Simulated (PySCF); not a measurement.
Precursor series metal swap MX4 OH. Gas-phase values, no solvent. One relaxed conformer stands for each flexible species; it need not be the lowest.

Computed with B3LYP-D3(BJ)/def2-TZVP // BP86-D3(BJ)/def2-SVP run with PySCF 2.14.0. All candidates: neutral, multiplicity 1. B3LYP has the VWN-RPA correlation part, as in Gaussian. 

The HOMO–LUMO gap comes out as 5.67 eV and the HOMO comes out as -9.01 eV. The LUMO is -3.34 eV.

Q: Name which member has these values.
A) [W(=O)2(OH)2]
B) [W(=O)(OH)4]
C) [Zr(OH)4]
D) [Cr(=O)2(OH)2]

A: B, [W(=O)(OH)4]. The others give [Cr(=O)2(OH)2]: 4.54 eV, -8.93 eV, -4.39 eV; [Zr(OH)4]: 7.88 eV, -8.17 eV, -0.29 eV; [W(=O)2(OH)2]: 6.33 eV, -8.54 eV, -2.21 eV
